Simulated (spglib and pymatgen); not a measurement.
```cif
data_Ca2O8Pt4
_chemical_formula_sum 'Ca2 Pt4 O8'
_space_group_name_H-M_alt 'P42/mmc'
_space_group_IT_number 131
_space_group_name_Hall '-P 4c 2'
_cell_length_a 5.78200
_cell_length_b 5.78200
_cell_length_c 5.74703
_cell_angle_alpha 90.000
_cell_angle_beta 90.000
_cell_angle_gamma 90.000
loop_
_atom_site_label
_atom_site_type_symbol
_atom_site_symmetry_multiplicity
_atom_site_Wyckoff_symbol
_atom_site_fract_x
_atom_site_fract_y
_atom_site_fract_z
_atom_site_occupancy
Ca1 Ca 2 d 0.50000 0.00000 0.00000 1
Pt1 Pt 4 l 0.00000 0.23887 0.00000 1
O1 O 8 n 0.24285 0.24285 0.25000 1
```

Task: List the strongest reflections for neutron radiation (λ = 1.5401 Å).

Result: Simulated powder pattern, neutron, λ = 1.5401 Å (kinematic, ideal powder, no thermal factors, coherent scattering alone; the 30 strongest lines at most, above 1 %, up to 2θ = 90°):

| 2θ (°) | d (Å) | I/Imax (%) | hkl |
|---|---|---|---|
| 15.31 | 5.782 | 49 | (100) |
| 21.78 | 4.076 | 6.9 | (101) |
| 30.90 | 2.891 | 33 | (200) |
| 34.65 | 2.586 | 16 | (210) |
| 34.69 | 2.583 | 58 | (201) |
| 34.83 | 2.573 | 14 | (102) |
| 38.12 | 2.358 | 60 | (211) |
| 44.40 | 2.038 | 80 | (202) |
| 47.23 | 1.922 | 11 | (212) |
| 49.85 | 1.827 | 4.0 | (301) |
| 55.07 | 1.666 | 100 | (222) |
| 57.40 | 1.604 | 4.7 | (320) |
| 57.51 | 1.601 | 7.7 | (302) |
| 57.66 | 1.597 | 24 | (203) |
| 59.81 | 1.545 | 19 | (321) |
| 59.89 | 1.543 | 4.4 | (312) |
| 60.04 | 1.539 | 28 | (213) |
| 64.38 | 1.445 | 61 | (400) |
| 64.82 | 1.437 | 31 | (004) |
| 66.61 | 1.402 | 6.4 | (410) |
| 66.72 | 1.400 | 23 | (322) |
| 67.04 | 1.394 | 6.8 | (104) |
| 73.11 | 1.293 | 16 | (420) |
| 73.53 | 1.287 | 16 | (204) |
| 75.25 | 1.261 | 32 | (421) |
| 75.33 | 1.260 | 7.2 | (412) |
| 75.63 | 1.256 | 8.9 | (214) |
| 77.55 | 1.230 | 13 | (323) |
| 81.55 | 1.179 | 62 | (422) |
| 83.50 | 1.156 | 7.4 | (500)+(430) |

The structure is the DFT-relaxed one (GGA, GGA+U or r2SCAN) of Materials Project entry mp-558172. By spglib and pymatgen, symprec 0.01 Å.
